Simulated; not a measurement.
Related cells compared by their band gap.

Cell A: SiO2 (quartz, P3₁21), 72 atoms in the cell, the relaxed perfect crystal repeated, atoms not moved again, k-point mesh 3×3×2 on the run's own vectors.

Cell B: a supercell of 72 sites of SiO2 (quartz, P3₁21) with Si off the lattice sites (2 O at 1.97 Å and 2 Si at 2.43 Å); spin state with PBE: run without spin, k-point mesh 3×3×2.
```
CELL_PARAMETERS angstrom
     10.04408     0.00000     0.00000
     -5.02204     8.69843     0.00000
      0.00000     0.00000    11.02054
ATOMIC_POSITIONS crystal
  Si 0.26635 0.25393 0.01156
  Si 0.22672 0.99157 0.16885
  Si 0.99160 0.22675 0.33120
  O  0.10870 0.17859 0.39751
  O  0.29345 0.41300 0.06936
  O  0.08011 0.36223 0.23143
  O  0.17855 0.10867 0.10255
  O  0.41301 0.29338 0.43075
  O  0.36220 0.08011 0.26859
  Si 0.25395 0.26632 0.48853
  Si 0.25347 0.00196 0.66677
  Si 0.00199 0.25357 0.83335
  O  0.15424 0.23091 0.88404
  O  0.26422 0.42553 0.53075
  O  0.07041 0.40068 0.74380
  O  0.23097 0.15424 0.61604
  O  0.42559 0.26422 0.96939
  O  0.40042 0.07021 0.75650
  Si 0.26484 0.76106 0.00307
  Si 0.23690 0.49502 0.16915
  Si 0.99305 0.72881 0.33705
  O  0.11869 0.69277 0.39788
  O  0.28812 0.91534 0.06991
  O  0.07152 0.86163 0.23374
  O  0.20553 0.61985 0.10053
  O  0.41567 0.79400 0.43313
  O  0.36922 0.57455 0.27197
  Si 0.25442 0.75238 0.50014
  Si 0.24049 0.49068 0.66898
  Si 0.01168 0.74918 0.83298
  O  0.13609 0.71397 0.89733
  O  0.27564 0.91673 0.55150
  O  0.09562 0.89679 0.74090
  O  0.21157 0.62919 0.60687
  O  0.42804 0.79710 0.94481
  O  0.38443 0.60705 0.76049
  Si 0.75239 0.25446 0.00001
  Si 0.72875 0.99305 0.16305
  Si 0.49500 0.23689 0.33088
  O  0.61987 0.20551 0.39944
  O  0.79399 0.41568 0.06702
  O  0.57451 0.36927 0.22811
  O  0.69266 0.11866 0.10221
  O  0.91533 0.28816 0.43011
  O  0.86164 0.07156 0.26631
  Si 0.76103 0.26487 0.49693
  Si 0.74925 0.01181 0.66702
  Si 0.49066 0.24040 0.83116
  O  0.62933 0.21172 0.89317
  O  0.79702 0.42804 0.55523
  O  0.60670 0.38431 0.73942
  O  0.71393 0.13614 0.60268
  O  0.91674 0.27565 0.94865
  O  0.89689 0.09585 0.75906
  Si 0.76229 0.75957 0.99862
  Si 0.73575 0.49548 0.16579
  Si 0.49543 0.73576 0.33434
  O  0.62531 0.70893 0.39950
  O  0.78927 0.91782 0.06129
  O  0.57161 0.86317 0.22700
  O  0.70894 0.62534 0.10058
  O  0.91785 0.78936 0.43878
  O  0.86312 0.57164 0.27314
  Si 0.75957 0.76233 0.50144
  Si 0.75219 0.50904 0.66384
  Si 0.50913 0.75234 0.83622
  O  0.62874 0.70536 0.89612
  O  0.79214 0.92230 0.56478
  O  0.59967 0.89730 0.74530
  O  0.70545 0.62883 0.60396
  O  0.92224 0.79217 0.93523
  O  0.89704 0.59944 0.75491
  Si 0.30445 0.30445 0.75002
```

Cell C: a cell of 72 sites of SiO2 (quartz, P3₁21) with composition Si25O48, with 8 sites empty, 0 held by another element and 9 atoms off the sites; spin state with PBE: run without spin, k-point mesh 3×3×2.
```xyz
73
Lattice="10.0441 0.0000 0.0000 -5.0220 8.6984 0.0000 0.0000 0.0000 11.0205" Properties=species:S:1:pos:R:3 pbc="T T T"
Si     1.1599     2.4336     0.0362
Si     2.4782     0.2370     1.7401
Si    -1.1065     2.1459     3.6643
O      0.3464     1.7555     4.2612
O      0.6208     3.8344     0.6511
O     -1.0494     3.4386     2.6861
O      1.4714     1.4311     1.2807
O      2.9891     1.4749     4.5461
O      3.8980     0.8636     2.2684
Si     1.6116     1.9410     5.2409
Si     2.3851     0.0085     7.4235
Si     8.7297     2.0094     9.2367
O      0.0651     1.7479    10.0646
O      1.8696     3.5178     5.4995
O     -1.0984     3.0703     8.0289
O      1.4321     1.0652     6.6083
O      2.5095     2.7463    10.2043
O      3.2807     0.8235     8.5104
Si    -1.3983     6.6959     0.0302
Si    -0.1713     4.5386     1.8821
Si    -3.6605     6.7079     3.7141
O     -2.3199     6.2138     4.4954
O     -2.2020     8.0376     0.4458
O     -3.3045     8.0146     2.8272
O     -1.1762     5.6806     1.2899
O      0.2443     6.6868     4.9839
O      0.9209     5.1949     2.8944
Si    -1.2482     6.5703     5.6606
Si    -0.2670     4.4215     7.6282
Si     6.2786     6.3531     9.1827
O     -2.3614     5.9998     9.9328
O     -1.6123     7.9748     6.3932
O     -3.5788     7.6279     8.1865
O     -1.3076     5.3959     6.7864
O      0.0589     7.2099    10.5177
O      0.2327     5.1530     9.0330
Si     6.2684     2.2763     0.0503
Si     2.4067     8.6920     1.8698
Si     4.1695     1.8762     3.5209
O      5.5805     1.6303     4.2805
O      5.9488     3.5289     1.0292
O      4.1397     3.4190     2.9921
O      6.5075     0.9368     0.9297
O      7.9621     2.5177     4.9140
O      8.3785     0.8680     2.8473
Si     6.5858     1.9148     5.5301
Si     2.5054     8.3619     7.4781
Si     3.6728     2.2363     9.1994
O      5.0625     2.0416    10.0042
O      6.0304     2.9409     6.6520
O      3.8280     3.3905     8.0247
O      6.8446     0.5003     6.2720
O      7.6234     2.6267    10.2541
O      8.2242     0.5946     8.6143
Si     3.7252     6.4638     0.0721
Si     4.9680     4.4028     1.9867
Si     1.3309     6.5000     3.7690
O      2.8049     6.2839     4.4270
O      3.3985     7.7973     0.9396
O      1.3995     7.7778     2.7699
O      3.8833     5.1959     1.0765
O      5.2294     7.1775     4.7585
O      5.8796     5.4601     2.8072
Si     3.9873     6.4536     5.5486
Si     5.1034     4.1153     7.2598
Si     1.0547     6.4964     9.4443
O      2.4940     6.1243    10.0914
O      3.6554     7.4211     6.8152
O      1.3116     7.4960     8.1802
O      4.6114     5.0027     5.9953
O      5.0949     6.6962    10.2478
O      5.8913     5.0164     8.3427
Si     1.8247     4.7003     6.6384
```

Plane-wave PAW calculations with the program, its default PAW set, cutoff 420 eV, 500 eV for r2SCAN. The structures are at rest with PBE, within the held lattices; other levels are single points on them. HSE06 runs on coarser k-point meshes, which give the PBE gaps of the finer ones within 0.03 eV. Neutral cells; Fermi-Dirac smearing of at most 0.05 eV in the solids, energies taken to zero width. The lattices are those relaxed with PBE, so at other levels the solids can be strained, which adds to the spread. Larger cells are relaxed from a start prepared with the learned potential CHGNet, on a coarser mesh till forces fall under 0.03 eV/Å, which some starts already meet. No structure search was made; lower ones may exist. Values are for these cell sizes. A dispersion term ran beside these levels; it doesn't touch the electrons. Gaps are highest filled to lowest empty Kohn-Sham level on the run's k-point mesh, states of defects and surfaces included; edges off the mesh make the true gap smaller, and under 0.08 eV counts as none; a gap is called direct where the least direct separation is within 0.02 eV of it.

Question: What does HSE06 give for the band gap of each cell (eV)?

Answer: 
| system | HSE06 |
|---|---|
| A | 7.52 |
| B | 3.86 |
| C | 3.00 |

With HSE06 the value is lowest for C and highest for A.

Question: Does the picture change with the functional?

Answer: 
| cell | PBE | r2SCAN |
|---|---|---|
| A | 5.68 | 6.32 |
| B | 2.64 | 3.03 |
| C | 1.89 | 2.15 |

With PBE the value is lowest for C and highest for A. With r2SCAN the value is lowest for C and highest for A.
